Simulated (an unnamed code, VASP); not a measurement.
## NiO: VASP beside the unnamed code

Wanted: the spread between two codes on one cell, functional and k mesh. The cell is taken from a series of VASP runs on this material, whose earlier steps may have relaxed, scaled or displaced it; both programs get it as it stands.

Calculated with the unnamed code; plane waves, with VASP 6.6.1 beside it; zone-centre phonons at LDA, DFT+U.

## (1) The structure

It takes space group Fm-3m (No. 225, cubic). The conventional cell has a = 4.060 Å, b = 4.060 Å, c = 4.060 Å, α = 90.00°, β = 90.00°, γ = 90.00°. Ni has 6 O at 2.03 Å nearest. Nearest to O lie 6 Ni at 2.03 Å. Farther neighbours and most contacts between anions are not listed.

As a file:

```cif
data_structure
_symmetry_space_group_name_H-M 'P 1'
_symmetry_Int_Tables_number 1
_cell_length_a 2.8711
_cell_length_b 2.8711
_cell_length_c 2.8711
_cell_angle_alpha 60.000
_cell_angle_beta 60.000
_cell_angle_gamma 60.000
_cell_volume 16.73
loop_
_atom_site_label
_atom_site_type_symbol
_atom_site_fract_x
_atom_site_fract_y
_atom_site_fract_z
_atom_site_occupancy
Ni1 Ni 0.00000 0.00000 0.00000 1
O2 O 0.50000 0.50000 0.50000 1
```

## (2) the unnamed code: zone-centre phonons, LDA, DFT+U

The unnamed code runs on its default PAW (the set named soft_2) files.

Second derivatives magnify differences that forces hide, and they need a tight electronic threshold.

Contents of input.yaml:

```yaml
crystal:
  lattice:
    - [0.0, 2.0301589289, 2.0301589289]
    - [2.0301589289, 0.0, 2.0301589289]
    - [2.0301589289, 2.0301589289, 0.0]
  atoms:
    - { symbol: Ni, position: [0.0, 0.0, 0.0], spin: 1.0 }
    - { symbol: O, position: [0.5, 0.5, 0.5] }
hamiltonian:
  xc: lda
  pseudopotentials: { kind: paw }
  hubbard: { sites: [{ species: Ni, l: d, u_eff: 6.2 }] }
magnetization:
  spin_polarized: true
kpoints:
  mp_grid: { grid: [8, 8, 8] }
scf:
  occupations: { method: gaussian, width: 0.03 }
phonons:
  method: dfpt
  qpoints: [[0, 0, 0]]
```

On the command line:

```
$ dft run input.yaml --threads 4 --pin off --max-ram 9216MiB --backend cpu --events-out ev --progress --plain --runs-dir out
```

Numbers of over 12 decimals in the logs are rounded to 6 here.

What it wrote:

```text
Ni: projections on atomic orbitals take those of the free atom [Ne] 3s2 3p6 3d8 4s2, of charge +0.00 (hamiltonian.pseudopotentials.projection_atoms); the dataset's partial waves leave at most 1.6e-6 of an orbital's norm unspanned inside its sphere
O: projections on atomic orbitals take those of the free atom [He] 2s2 2p4, of charge +0.00 (hamiltonian.pseudopotentials.projection_atoms); the dataset's partial waves leave at most 1.9e-8 of an orbital's norm unspanned inside its sphere
Engine: dft, x86_64-unknown-linux-gnu
Pseudopotentials: kind: paw
Pseudopotential: Ni, paw, valence charge 18, recommended cutoff 420 eV (normal), Ni.paw
Pseudopotential: O, paw, valence charge 6, recommended cutoff 420 eV (normal), O.paw
Functional definition: SPW92
  exchange = slater_x
  correlation = pw_c
Crystal: 2 atoms, lattice volume = 16.735 Å³
Basis set: ecut = 420 eV, 331 PW (Γ), exchange–correlation on 40×40×40 points (8 copies of the dense FFT grid, shifted against one another)
Bands: 17, of which v1, the nominal top of the filled ones, is band 12 counted from 1 (11 counted from 0)
Symmetry: 48 space group operations
Space group: Fm-3m (ITA 225), of the structure as read, at distance tolerance 2.6e-5 Å
Magnetic group: BNS 225.116 (UNI 1618), of the structure as read, at distance tolerance 2.6e-5 Å
k-points: 29 of 512
Non-local potential: Ni, projectors of the file, l = 0: 3, l = 1: 2, l = 2: 3, l = 3: 1
Non-local potential: O, projectors of the file, l = 0: 2, l = 1: 2, l = 2: 1
PAW form: soft (Blöchl's): semilocal exchange-correlation on the pseudo side does not see the compensation charge
PAW frozen core: Ni, regenerated for the run's functional, and the local potential with it (the file was generated under x = pbe(κ = 0.804, μ = 0.219515), c = pbe(β = 0.066725))
PAW frozen core: O, regenerated for the run's functional, and the local potential with it (the file was generated under x = pbe(κ = 0.804, μ = 0.219515), c = pbe(β = 0.066725))
PAW one-centre angular grid: Ni, 590 points (default); XC on 64 Gauss nodes
PAW one-centre angular grid: O, 110 points (default); XC on 64 Gauss nodes
Initial density: superposition of atomic densities (chi_scale 0.1, normalization cell, long waves kept (reshape's long-wave potential 0.00 eV rms))
Starting moments: Σ|m| = 1 μB on 1 of 2 sites
Initial wavefunctions: pseudopotential atomic-orbital guess
Functional: x = slater, c = lda
SCF 1 converged in 15 iterations: F = -6325.687148 eV  dr2 = 1.33e-10
  greatest PAW one-centre occupation: 1.003 electrons in one spin orbital (limit 2), on the Ni atom at site 0 (counted from 0), in its partial waves of l = 1
Symmetry: 8 space group operations
k-points: 78 of 512
Initial density: read from a saved state, or passed on in memory by an earlier SCF of this step, an earlier step, the calling program or the single point that the run made first
Starting moments: Σ|m| = 1 μB on 1 of 2 sites; this step starts from the density that it was given
Initial wavefunctions: those read from a saved state, or passed on in memory by an earlier step or the calling program
a single point of the input's cell can leave the moments in the input for a lower state (scf.lower_state_search): this run first made a single point of its cell. This run's own SCFs start from the density of the state that the single point found, with the moments in the input. The single point stayed on the moments in the input.
k-points: 59 of 512 (irreducible under 8 space group operations, time reversal used)
Stability of the state it starts from, as read at its close in the collinear treatment: not read negative (Ritz values of 1 − χ₀K, real part plus size of imaginary part, from 0.73 to 0.91, by its mixing steps under the symmetry group of the SCF that read it); its run was given moments
iter 1 solved again at ethr=4.31e-9 eV; its pass at ethr=3.10e-3 eV (dr2=1.03e-6 eV) is discarded
SCF iter   1: F=—  HF=-6325.687148 eV  |F-HF|=—  |Δ(HF+E_count)|=         —  Δρ=1.04e-6 (↑1.04e-6 ↓7.02e-7)  dr2=9.09e-11  dr2_m=7.84e-11  M=2.000 μB ∫|m|=2.007 μB  β_m=0.30  ethr=4.31e-9  ⟨swp⟩=3.1  Hψ=15133  notcnv=0
preconditioner: auto → none  [insulator: Δε(μ)=1.294 eV  Ē_g=17.034 eV  σ=0.030 eV  W_gap=1.00  n_scr=8 (ndim 8)  ℏωp=36.3 eV  f_vac=0.000  D(μ)=0.00/eV (n_scr^D=0)  ε∞_Penn≈5.5]
SCF iter   2: F=—  HF=-6325.687148 eV  |F-HF|=—  |Δ(HF+E_count)|=   8.09e-9  Δρ=5.63e-7 (↑5.44e-7 ↓5.63e-7)  dr2=2.05e-12  dr2_m=4.55e-11  M=2.000 μB ∫|m|=2.007 μB  β_m=0.40  ethr=1.00e-12  ⟨swp⟩=5.4  Hψ=11525  notcnv=0
SCF iter   3: F=—  HF=-6325.687148 eV  |F-HF|=—  |Δ(HF+E_count)|=  2.00e-11  Δρ=3.63e-7 (↑3.63e-7 ↓3.38e-7)  dr2=2.38e-12  dr2_m=1.76e-11  M=2.000 μB ∫|m|=2.007 μB  β_m=0.57  ethr=1.00e-12  ⟨swp⟩=4.3  Hψ=6739  notcnv=0
SCF iter   4: F=-6325.687148 eV  HF=-6325.687148 eV  |F-HF|=0.00e0  |Δ(HF+E_count)|=  1.27e-11  Δρ=4.45e-8 (↑4.45e-8 ↓1.64e-8)  dr2=1.18e-13  dr2_m=1.08e-13  M=2.000 μB ∫|m|=2.007 μB  ethr=1.00e-12  ⟨swp⟩=4.6  Hψ=6851  notcnv=0
SCF 2 converged in 4 iterations: F = -6325.687148 eV  dr2 = 1.18e-13
NSCF: frozen V_eff on 29 k-points
NSCF: frozen V_eff on 29 k-points
DFPT response loops at q = (0, 0, 0) (fractional): preconditioner auto → none (the input reference at scf.mixing.eps_inf says where Resta's filter doesn't serve); β = 0.30; Anderson in place of MSR1
SCF converged after 4 iterations
Magnetization: 2.0000 μB (13.0000 up, 11.0000 down)
Absolute magnetization: 2.0059 μB (∫|ρ↑−ρ↓|, with the PAW one-centre terms)
Spin contamination: 0.0016 ħ² per cell (⟨S²⟩ above its minimum at these occupations)
Per-site moments (μB) at R_I (Å): [(1.666070, 0.837441), (0.255049, 0.837441)]
Free energy (F): -6325.687148 eV
Harris-Foulkes:  -6325.687148 eV  (|F-HF|=0.00e0)
Internal energy: -6325.687148 eV  (E = F + TS)
E sigma→0 (E₀):  -6325.687148 eV
Fermi energy:    15.912242 eV
--- Per-component energies (eV) ---
  E_band       = -322.851423
  E_kinetic    = 453.265286
  E_local      = -3844.698777  (includes V_loc(G=0)·N_el)
  E_nonlocal   = 695.071588
  E_hartree    = 1580.199939
  E_xc         = -155.729573
  E_vxc        = -200.969506  (∫ρ·V_xc dr)
  E_hubbard    = 0.924846  (on-site DFT+U / exact-exchange correction)
  E_vhub       = -23.890007  (the Hubbard potential's part of the band-sum identity)
  E_paw        = -1711.087678  (= ΣΔE_a)
  E_vpaw       = -562.033008  (= ΣTr[D̂ρ^β])
  E_aug_tail   = 0.003124  (compensation charges beyond the density's cutoff)
  E_ewald      = -3344.166948
  E_core_change = 0.531042  (= ΣΔE_core)
  E_smearing   = -0.000000  (= −TS)
  E_closure    = 0.000000  (closes the sum)
  Σ components = -6325.687148   (vs F -6325.687148, Δ=0.00e0)
--- Band table (eV; the first three rows and the last of 118) ---
  k-point 0 ↑: bands = [... 8 lower, 9.3837, 9.3837, 12.9445, 12.9445, 12.9445, 17.9714, 33.6988, 35.0824, ... 1 higher]
  k-point 1 ↑: bands = [... 8 lower, 9.4672, 9.4672, 12.2244, 13.3797, 13.3797, 19.0042, 31.0943, 34.5110, ... 1 higher]
  k-point 2 ↑: bands = [... 8 lower, 9.7479, 9.7479, 11.5853, 14.2429, 14.2429, 20.6958, 28.2842, 32.5422, ... 1 higher]
  k-point 58 ↓: bands = [... 8 lower, 11.8429, 12.3742, 12.3742, 17.5245, 18.0833, 25.4788, 27.3191, 27.3191, ... 1 higher]
Occupation matrices written to <dir>
--- Phonons (Γ-DFPT): 2 representative perturbations + reference (Σ response iterations 12) ---
  ASR residual: 2.996e-5 → 0.000e0 eV/Å²; symmetrization residual: 8.386e-11 eV/Å²
  ASR residual per site (eV/Å²): 4.06e-6 3.00e-5
  Γ frequencies (cm⁻¹): 0.00 0.00 0.00 387.61 387.61 387.61
  non-analytic LO–TO correction: not included (Born effective charges unavailable; polar crystals: no LO–TO splitting at Γ)
--- Phonons (arbitrary-q DFPT): 1 explicit q-point ---
  q = [0, 0, 0] (of the zone-centre solve; hermiticity 2.41e-11, symmetrization 1.36e-12): -0.00 -0.00 0.00 387.61 387.61 387.61
  sum rule: each row above includes the acoustic sum rule's correction from the zone centre's row sums; it moved no ω² by more than (0.71 cm⁻¹)²
```

Wall time 1.8 s (4 threads of AMD EPYC 9R45 (Zen 5), shared host); peak memory 0.55 GiB.

[end of part 1 of 2]

[Lines on the potential files, build, host, timing and source positions are cut from VASP's logs without a mark.]

[Logs are printed without paths, hosts, clocks, repeated set-up lines and the standing remarks that a program may print on its own settings, such as how far it seeks lower states.]

[Hosts, paths, dates, database ids (printed as entryN), source tags and the programs' standing remarks are cut or masked in the printed files.]
